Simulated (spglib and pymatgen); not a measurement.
Space group Fd-3m, origin choice 1 (No. 227); a = b = c = 8.187 Å, α = β = γ = 90.00°

| atom | site | symmetry | x | y | z |
|---|---|---|---|---|---|
| Mn | 8b | -43m | 0.5000 | 0.5000 | 0.5000 |
| Al | 16c | .-3m | 0.1250 | 0.1250 | 0.1250 |
| O | 32e | .3m | 0.3586 | 0.3586 | 0.3586 |

Q: Do the factor-group analysis of the Γ-point phonons.

A: Point group m-3m, 14 atoms in the primitive cell, 42 modes. Γ = A1g + Eg + T1g + 3T2g + 2A2u + 2Eu + 5T1u + 2T2u. Acoustic: T1u. IR active: 4T1u. Raman active: A1g + Eg + 3T2g. Silent: T1g + 2A2u + 2Eu + 2T2u. (Labels as in phonopy's character tables, standard setting.)

Q: Can this crystal be polar, piezoelectric or chiral, and how many independent tensor components has it?

A: 
* **Point group**: m-3m
* **Centre of inversion**: yes
* **Chiral (Sohncke) group**: no
* **Spontaneous polarisation**: forbidden
* **Dielectric tensor**: 1 independent; non-zero ε11, ε22, ε33
* **Piezoelectric tensor**: all zero
* **Elastic tensor**: 3 independent; non-zero C11, C12, C13, C22, C23, C33, C44, C55, C66

(Cartesian frame: a along x, b in the xy plane; Voigt indices.)

Coordinates from mp-755882 of the Materials Project (computed, not measured). By spglib and pymatgen, symprec 0.01 Å.
